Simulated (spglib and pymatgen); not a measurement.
## LaGd(ClO)$_{2}$: one structure

```yaml
crystal:
  lattice:
    - [4.04594, 0.00000, 0.00000]
    - [0.00000, 4.04594, 0.00000]
    - [0.00000, 0.00000, 6.91765]
  atoms:
    - { symbol: La, position: [0.00000, 0.00000, 0.17470] }
    - { symbol: Gd, position: [0.50000, 0.50000, 0.83264] }
    - { symbol: Cl, position: [0.00000, 0.00000, 0.63213] }
    - { symbol: Cl, position: [0.50000, 0.50000, 0.37103] }
    - { symbol: O, position: [0.50000, 0.00000, 0.99405] }
    - { symbol: O, position: [0.00000, 0.50000, 0.99405] }
```

**Question.** Write the same structure as an XYZ file.

**Answer.** 
```xyz
6
Lattice="4.0459 0.0000 0.0000 0.0000 4.0459 0.0000 0.0000 0.0000 6.9177" Properties=species:S:1:pos:R:3 pbc="T T T"
La     0.0000     0.0000     1.2085
Gd     2.0230     2.0230     5.7599
Cl     0.0000     0.0000     4.3729
Cl     2.0230     2.0230     2.5667
O      2.0230     0.0000     6.8765
O      0.0000     2.0230     6.8765
```

Coordinates from mp-1222800 of the Materials Project (computed, not measured). (spglib and pymatgen; tolerance 0.01 Å.)
